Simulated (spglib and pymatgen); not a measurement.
Space group P4/mmm (No. 123); a = b = 3.8419 Å, c = 8.9398 Å, α = β = γ = 90.00°

```csv
atom,site,symmetry,x,y,z
Er,1a,4/mmm,0.0000,0.0000,0.0000
Bi,2h,4mm,0.5000,0.5000,0.2772
Cl,1b,4/mmm,0.0000,0.0000,0.5000
O,4i,2mm.,0.0000,0.5000,0.1515
```

Expand the sites to the full conventional cell.

8 atoms, in fractional coordinates:

| atom | x | y | z |
|---|---|---|---|
| Er | 0.0000 | 0.0000 | 0.0000 |
| Bi | 0.5000 | 0.5000 | 0.2772 |
| Bi | 0.5000 | 0.5000 | 0.7228 |
| Cl | 0.0000 | 0.0000 | 0.5000 |
| O | 0.0000 | 0.5000 | 0.1515 |
| O | 0.0000 | 0.5000 | 0.8485 |
| O | 0.5000 | 0.0000 | 0.1515 |
| O | 0.5000 | 0.0000 | 0.8485 |

The structure is the DFT-relaxed one (GGA, GGA+U or r2SCAN) of Materials Project entry mp-549709. Worked out with spglib and pymatgen to 0.01 Å.
